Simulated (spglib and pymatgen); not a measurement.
An unreduced description of a crystal follows.

```xyz
24
Lattice="-3.6804 4.6186 -7.3075 -1.6458 11.4978 3.5290 5.3140 -5.2234 2.4251" Properties=species:S:1:pos:R:3 pbc="T T T"
Al     0.7639     4.5962     1.2315
Al     3.3669     0.4158     2.8080
Al    -2.9130     6.0361    -5.6811
Al    -0.8692     8.4397     0.6570
Al    -1.5458     2.2910    -4.3117
Al    -1.9531    11.0857    -0.2938
Ca     1.4945    -0.9705    -0.2761
Ca    -3.8278    11.6710    -3.6228
O      1.8501     1.0984    -1.6198
O     -3.4673     9.3370    -4.4195
O     -1.9161     9.8477     0.9683
O      1.3339    -0.0528    -4.3821
O      3.4009     1.9251     3.7288
O     -2.6410    12.5646     0.3892
O     -2.9628    10.4926    -1.6221
O     -0.3049     5.1575    -0.0719
O      1.0040     2.9186     0.7166
O     -0.3497     8.2351    -0.9943
O      0.3850     8.5921     1.8718
O      2.3563     0.6636     1.3752
O     -0.9669     2.0889    -5.9434
O     -0.9983     3.7661    -3.4752
Pr    -0.2060     2.6501    -1.4333
Pr    -2.0444     8.0196    -2.7136
```

Question: What is the symmetry of this crystal? Give space group, standard cell and sites.

Answer: Orthorhombic, point group mm2, Pearson symbol oS48; the primitive cell holds 24 atoms. Sites, in one of the equivalent choices of origin:

Space group Cmm2 (No. 35); a = 10.9768 Å, b = 11.1858 Å, c = 5.1839 Å, α = 90.00°, β = 90.00°, γ = 90.00°

```csv
atom,site,symmetry,x,y,z
Ca,4d,.m.,0.3405,0.0000,0.5168
Pr,4e,m..,0.0000,0.1637,0.4914
Al,4d,.m.,0.1459,0.0000,0.9604
Al,4e,m..,0.0000,0.3591,0.0418
Al,4c,..2,0.2500,0.2500,0.9945
O,4d,.m.,0.1384,0.0000,0.2976
O,4e,m..,0.0000,0.3563,0.7056
O,2b,mm2,0.0000,0.5000,0.1897
O,2a,mm2,0.0000,0.0000,0.8145
O,8f,1,0.2114,0.1251,0.8012
O,8f,1,0.1239,0.2840,0.1937
```

Coordinates from mp-1227113 of the Materials Project (computed, not measured). Worked out with spglib and pymatgen to 0.01 Å.
